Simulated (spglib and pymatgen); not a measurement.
ScAgSe₂: orthorhombic, a = 3.9957 Å, b = 6.7815 Å, c = 13.2176 Å, α = 90.00°, β = 90.00°, γ = 90.00°.

### Question
Give the spacings of the planes (1 1 -1) and (-1 1 0) and the angle between them.

### Answer
d(1 1 -1) = 3.331 Å, d(-1 1 0) = 3.443 Å, angle between normals 118.0°; both lie in the zone [112].

### Question
Give the spacings of the planes (102) and (-1 0 1) and the angle between them.

### Answer
d(102) = 3.419 Å, d(-1 0 1) = 3.825 Å, angle between normals 132.0°; both lie in the zone [0 -1 0].

### Question
Compute d for (-1 1 0) and (0 1 -1) and their interplanar angle.

### Answer
d(-1 1 0) = 3.443 Å, d(0 1 -1) = 6.034 Å, angle between normals 63.1°; both lie in the zone [-1 -1 -1].

Structure: Materials Project mp-1105973, relaxed with DFT. (spglib and pymatgen; tolerance 0.01 Å.)
